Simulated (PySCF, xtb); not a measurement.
Cl₂F₂HMoN, SMILES [Cl][Mo]([Cl])([F])(=[NH])[F], multiplicity 1.

xtb with GFN2-xTB at its own geometry gives an orbital gap of 2.73 eV and a dipole moment of 0.34 D.

The structure is a stationary point at B3LYP-D3(BJ)/def2-SVP. The spin state was assumed, not searched. The def2 effective core potentials stand for the cores of Mo; spin–orbit coupling is left out.

Problem. What does PBE/def2-TZVP (PySCF) give? (The exact figures need the calculation; the answer reports its results.)

Solution. gap 2.52 eV (levels -7.89 and -5.37 eV), dipole 2.90 D.
